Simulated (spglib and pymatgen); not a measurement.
```cif
data_Ge24Lu12Mn12
_chemical_formula_sum 'Lu12 Mn12 Ge24'
_space_group_name_H-M_alt 'Cmmm'
_space_group_IT_number 65
_space_group_name_Hall '-C 2 2'
_cell_length_a 5.39590
_cell_length_b 18.36387
_cell_length_c 8.19764
_cell_angle_alpha 90.000
_cell_angle_beta 90.000
_cell_angle_gamma 90.000
loop_
_space_group_symop_operation_xyz
  'x, y, z'
  '-x, -y, -z'
  '-x, -y, z'
  'x, y, -z'
  'x, -y, -z'
  '-x, y, z'
  '-x, y, -z'
  'x, -y, z'
  'x+1/2, y+1/2, z'
  '-x+1/2, -y+1/2, -z'
  '-x+1/2, -y+1/2, z'
  'x+1/2, y+1/2, -z'
  'x+1/2, -y+1/2, -z'
  '-x+1/2, y+1/2, z'
  '-x+1/2, y+1/2, -z'
  'x+1/2, -y+1/2, z'
loop_
_atom_site_label
_atom_site_type_symbol
_atom_site_symmetry_multiplicity
_atom_site_Wyckoff_symbol
_atom_site_fract_x
_atom_site_fract_y
_atom_site_fract_z
_atom_site_occupancy
Lu1 Lu 8 n 0.00000 0.09360 0.25200 1
Lu2 Lu 4 j 0.50000 0.14060 0.50000 1
Mn1 Mn 8 m 0.25000 0.25000 0.25210 1
Mn2 Mn 4 l 0.00000 0.50000 0.24860 1
Ge1 Ge 4 j 0.50000 0.29730 0.50000 1
Ge2 Ge 8 n 0.00000 0.36180 0.15540 1
Ge3 Ge 4 g 0.24570 0.00000 0.00000 1
Ge4 Ge 4 h 0.25360 0.50000 0.50000 1
Ge5 Ge 4 i 0.00000 0.21090 0.00000 1
```

Question: Do the factor-group analysis of the Γ-point phonons.

Answer: Point group mmm, 24 atoms in the primitive cell, 72 modes. Γ = 11Ag + 8B1g + 7B2g + 10B3g + 3Au + 11B1u + 12B2u + 10B3u. Acoustic: B1u + B2u + B3u. IR active: 10B1u + 11B2u + 9B3u. Raman active: 11Ag + 8B1g + 7B2g + 10B3g. Silent: 3Au. (Labels as in phonopy's character tables, standard setting.)

Structure: Materials Project mp-28516, relaxed with DFT. (spglib and pymatgen; tolerance 0.01 Å.)
